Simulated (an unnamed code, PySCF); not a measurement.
Conformers of C3H9N (SMILES CCCN), B3LYP-D3(BJ)/def2-TZVP minima from an xTB search, which can miss the lowest.
Conformer 1 (charge 0, multiplicity 1):
```xyz
13

C      1.7420    -0.0264    -0.0259
C      0.3194     0.1905     0.4828
C     -0.7452    -0.2095    -0.5407
N     -2.1354    -0.0311    -0.1266
H      2.4834     0.2655     0.7196
H      1.9303     0.5595    -0.9289
H      1.9153    -1.0767    -0.2733
H      0.1764     1.2431     0.7500
H      0.1614    -0.3844     1.4017
H     -0.6091    -1.2610    -0.8119
H     -0.5944     0.3622    -1.4615
H     -2.3152     0.9397     0.1050
H     -2.3289    -0.5714     0.7096
```

Cores are frozen in the correlated methods. CBS(a, b) extrapolates the correlation energy as X⁻³ and adds the Hartree–Fock energy of set b. MP2 and its Hartree–Fock in cc-pVQZ are density fitted. Rows in 6-31G* carry no dispersion term and start afresh at each structure (6-31G* with six Cartesian d functions).

The values were computed with the unnamed code; PySCF for 6-31G* rows. Each number belongs to the level named beside it.

Electronic energies of 5 conformers above conformer 1 (kcal/mol):

```csv
level,conformer 1,conformer 2,conformer 3,conformer 4,conformer 5
PBE/def2-TZVPP,0.00,0.29,0.51,0.61,0.26
B3LYP/6-31G*,0.00,0.53,0.63,0.94,0.33
wB97M-V/def2-TZVPP,0.00,0.12,0.15,0.26,0.16
"MP2/CBS(cc-pVTZ, cc-pVQZ) + ΔCCSD(T)/cc-pVTZ",0.00,0.07,0.23,0.23,0.26
```

Question: Give Boltzmann populations at 298.15 K for each level, counting each conformer once and leaving out zero-point, thermal and symmetry terms.

Answer: 
Weights exp(−E/RT) with RT = 0.5925 kcal/mol, divided by their sum:
- PBE/def2-TZVPP: 33 %, 20 %, 14 %, 12 %, 21 %
- B3LYP/6-31G*: 40 %, 16 %, 14 %, 8 %, 23 %
- wB97M-V/def2-TZVPP: 25 %, 20 %, 19 %, 16 %, 19 %
- MP2/CBS(cc-pVTZ, cc-pVQZ) + ΔCCSD(T)/cc-pVTZ: 26 %, 23 %, 17 %, 17 %, 17 %
The share of conformer 1 runs from 25 to 40 % over these levels.
